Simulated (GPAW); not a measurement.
# 1T-HfSTe monolayer in an electric field, part 2 of 2

Aim: the dipole that a field along the normal induces in 1T-HfSTe monolayer.

GPAW 26.7.0; GPAW, PAW setups; layer in a repeated cell with vacuum, relaxation of atoms and in-plane cell (the session's first sound run).

So far. Step 4 (In a field): The dipole is now -0.0814 e Å, against -0.0079 in the run without a field. Step 5 (Field on): The dipole is now -0.0445 e Å, against -0.0079 in the run without a field.

### 8. Field on

Level of this step: GPAW, PAW setups; slab in vacuum (GPAW).

Input file run.py:

```python
import json
import numpy as np
from ase import Atoms
from gpaw import GPAW, PW
from gpaw.external import ConstantElectricField

slab = Atoms(
    ['Te', 'Hf', 'S'],
    positions=[
        [1.90029, 1.09713, 9.00000],
        [-0.00000, -0.00000, 10.90395],
        [-0.00000, 2.19427, 12.20298]],
    cell=[[3.80058, 0.0, 0.0], [-1.90029, 3.2914, 0.0], [0.0, 0.0, 21.203]],
    pbc=[True, True, False])

slab.calc = GPAW(mode=PW(400), xc='PBE', kpts={'size': (9, 9, 1), 'gamma': True},
                 occupations={'name': 'fermi-dirac', 'width': 0.05}, nbands='160%',
                 convergence={'density': 1e-05}, maxiter=200,
                 poissonsolver={'dipolelayer': 'xy'},
                 external=ConstantElectricField(0.1, [0, 0, 1]),
                 symmetry={'tolerance': 1e-3}, txt='slab.txt')
result = {}
energy = slab.get_potential_energy()
fermi = slab.calc.get_fermi_level()
v = slab.calc.get_electrostatic_potential().mean((0, 1)) - fermi
n = slab.calc.get_pseudo_density().mean((0, 1))
L = slab.cell[2, 2]
z = np.arange(len(v)) * L / len(v)
low, high = slab.positions[:, 2].min(), slab.positions[:, 2].max()
below, above = np.interp([low - 6.8, high + 6.8], z, v)
slopes = [np.interp(x, z, np.gradient(v, z)) for x in (low - 6.8, high + 6.8)]
eps = np.array([[slab.calc.get_eigenvalues(k, s) for k in range(len(slab.calc.get_ibz_k_points()))]
                for s in range(slab.calc.get_number_of_spins())]) - fermi
top, bottom = eps[eps < 0].max(), eps[eps > 0].min()
dipole = slab.get_dipole_moment()[2]
print(f'energy {energy:.4f} eV, Fermi level {fermi:.4f} eV, dipole {dipole:.5f} e A')
print(f'potential 6.8 A off the faces, from the Fermi level: lower {below:.4f} eV, upper {above:.4f} eV')
print(f'slope of the potential there: lower {slopes[0]:.5f}, upper {slopes[1]:.5f} eV/A')
print(f'nearest levels on the mesh: {top:.4f} and {bottom:.4f} eV')
print('magnetic moment', round(slab.get_magnetic_moment(), 3))
result.update(energy=energy, fermi=fermi, dipole=dipole, below=below, above=above, slopes=slopes, edges=[top, bottom],
              z=z.tolist(), v=v.tolist(), n=n.tolist(), positions=slab.positions.tolist(),
              forces=slab.get_forces(apply_constraint=False).tolist(), moments=slab.get_magnetic_moments().tolist())
json.dump(result, open('result.json', 'w'))
```

Started as:

```
OMP_NUM_THREADS=1 OPENBLAS_NUM_THREADS=1 python run.py
```

The log of the run:

```text
energy -18.3753 eV, Fermi level -1.3132 eV, dipole 0.02952 e A
potential 6.8 A off the faces, from the Fermi level: lower 4.9129 eV, upper 4.4859 eV
slope of the potential there: lower 0.00005, upper -0.00006 eV/A
nearest levels on the mesh: -0.3976 and 0.0537 eV
magnetic moment 0.0
```

Elapsed: 1.8 min, on 1 thread of Arm Neoverse V1, shared host; peak memory 0.31 GiB.

The dipole is now 0.0295 e Å, against -0.0079 in the run without a field.

### 9. In a field

run.py: that of step 8 with these lines changed.

```diff
@@ -19,3 +19,3 @@
                  poissonsolver={'dipolelayer': 'xy'},
-                 external=ConstantElectricField(0.1, [0, 0, 1]),
+                 external=ConstantElectricField(0.2, [0, 0, 1]),
                  symmetry={'tolerance': 1e-3}, txt='slab.txt')
```

The log of the run:

```text
energy -18.3801 eV, Fermi level -1.3247 eV, dipole 0.06657 e A
potential 6.8 A off the faces, from the Fermi level: lower 5.1980 eV, upper 4.2350 eV
slope of the potential there: lower 0.00005, upper -0.00006 eV/A
nearest levels on the mesh: -0.4038 and 0.0550 eV
magnetic moment 0.0
```

Elapsed: 1.9 min, on 1 thread; peak memory 0.3 GiB.

Electrostatic potential energy of an electron (without an applied field's), less the Fermi level, planar mean against z:

| z (Å) | electrostatic potential energy of an electron (without an applied field's), less the Fermi level, planar mean (eV) |
| --- | --- |
| 0 | 4.72 |
| 1 | 5.20 |
| 2 | 5.20 |
| 3 | 5.20 |
| 4 | 5.20 |
| 5 | 5.20 |
| 6 | 5.18 |
| 7 | 4.98 |
| 8 | 1.77 |
| 9 | -16.9 |
| 10 | -3.71 |
| 11 | -16.2 |
| 12 | -12.6 |
| 13 | 1.21 |
| 14 | 4.11 |
| 15 | 4.23 |
| 16 | 4.24 |
| 17 | 4.24 |
| 18 | 4.24 |
| 19 | 4.24 |
| 20 | 4.23 |
| 21 | 4.44 |

The dipole is now 0.0666 e Å, against -0.0079 in the run without a field.

### 10. Field on

run.py: that of step 9 with these lines changed.

```diff
@@ -19,3 +19,3 @@
                  poissonsolver={'dipolelayer': 'xy'},
-                 external=ConstantElectricField(0.2, [0, 0, 1]),
+                 external=ConstantElectricField(0.3, [0, 0, 1]),
                  symmetry={'tolerance': 1e-3}, txt='slab.txt')
```

The log of the run:

```text
energy -18.3886 eV, Fermi level -1.3373 eV, dipole 0.10368 e A
potential 6.8 A off the faces, from the Fermi level: lower 5.4850 eV, upper 3.9852 eV
slope of the potential there: lower 0.00005, upper -0.00006 eV/A
nearest levels on the mesh: -0.4100 and 0.0564 eV
magnetic moment 0.0
```

Wall time 1.8 min (1 thread); peak memory 0.31 GiB.

Electrostatic potential energy of an electron (without an applied field's), less the Fermi level, planar mean against z:

| z (Å) | electrostatic potential energy of an electron (without an applied field's), less the Fermi level, planar mean (eV) |
| --- | --- |
| 0 | 4.74 |
| 1 | 5.48 |
| 2 | 5.48 |
| 3 | 5.48 |
| 4 | 5.48 |
| 5 | 5.48 |
| 6 | 5.47 |
| 7 | 5.26 |
| 8 | 2.01 |
| 9 | -16.8 |
| 10 | -3.66 |
| 11 | -16.2 |
| 12 | -12.8 |
| 13 | 0.991 |
| 14 | 3.87 |
| 15 | 3.98 |
| 16 | 3.99 |
| 17 | 3.99 |
| 18 | 3.99 |
| 19 | 3.99 |
| 20 | 3.99 |
| 21 | 4.31 |

The dipole is now 0.104 e Å, against -0.0079 in the run without a field.

### 11. The series

The members are put on one axis.

This step: induced dipole against applied field (GPAW 26.7.0).

The dipole along the normal by field:

| field (V/Å) | dipole along the normal (e·Å) |
| --- | --- |
| -0.200 | -0.0814 |
| -0.100 | -0.0445 |
| -0.050 | -0.0260 |
| 0.000 | -0.00788 |
| 0.050 | 0.0110 |
| 0.100 | 0.0295 |
| 0.200 | 0.0666 |
| 0.300 | 0.104 |

### 12. Outcome

| Property | Result |
| --- | --- |
| work function, upper and lower face | 4.738 and 4.630 eV |
| dipole along the normal | -0.00788 e Å |
| induced dipole per field | 0.370 e Å per V/Å |
| out-of-plane polarisability per area, α/(ε0 A) | 5.35 Å |

**Reading.** The field induces 0.370 e Å per V/Å, a polarisable thickness α/(ε0 A) of 5.35 Å beside 3.20 Å between the outermost nuclei. A perfect conductor would give the distance between its two image planes; a dielectric of thickness t gives t(1 - 1/ε). The two faces differ by 0.11 eV, the step that the slab's dipole makes (e p/(ε0 A) gives 0.11 eV), so the dipole layer is needed. The induced dipole is linear in the field over this range. The relaxation of atoms and cell ran in a fully periodic cell without the dipole layer, so the atoms of this polar layer felt a small spurious field. A level lies at the Fermi level, so the layer came out without a gap at this level of theory, however far the next level lies. The layer's cell and atoms come from the relaxation; spin-orbit coupling and temperature are left out.

[Logs are printed without paths, hosts, clocks, repeated set-up lines and the standing remarks that a program may print on its own settings, such as how far it seeks lower states.]

[Hosts, paths, dates, database ids (printed as entryN), source tags and the programs' standing remarks are cut or masked in the printed files.]
